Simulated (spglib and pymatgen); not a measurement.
A powder of Tb2Pd2Pb is tetragonal.

Simulated powder pattern, Cu Kα, λ = 1.54184 Å (kinematic, ideal powder, no thermal factors, no anomalous dispersion; the 18 strongest lines at most, above 1 %, up to 2θ = 90°):

```tsv
2θ (°)	I/Imax (%)
29.26	14
32.28	20
33.51	57
35.46	100
36.21	67
41.51	7.3
44.12	10.0
47.81	10.0
49.89	17
52.14	8.2
54.36	13
55.71	16
60.68	6.7
63.19	26
65.87	19
69.46	11
82.04	9.0
84.09	8.2
```

**Question.** Assign Miller indices and find the cell.

**Answer.** Centring P, a = 7.845 Å, b = 7.845 Å, c = 3.656 Å, α = 90.00°, β = 90.00°, γ = 90.00°. Lines: 29.26° (111), 32.28° (220), 33.51° (201), 35.46° (211), 36.21° (310), 41.51° (320), 44.12° (311), 47.81° (410), 49.89° (002), 52.14° (420), 54.36° (411), 55.71° (331), 60.68° (222), 63.19° (312), 65.87° (511), 69.46° (521), 82.04° (621), 84.09° (213). The structure behind the pattern has space group P4/mbm (No. 127); the lines alone need not fix it.

The structure is the DFT-relaxed one (GGA, GGA+U or r2SCAN) of Materials Project entry mp-31087. By spglib and pymatgen, symprec 0.01 Å.
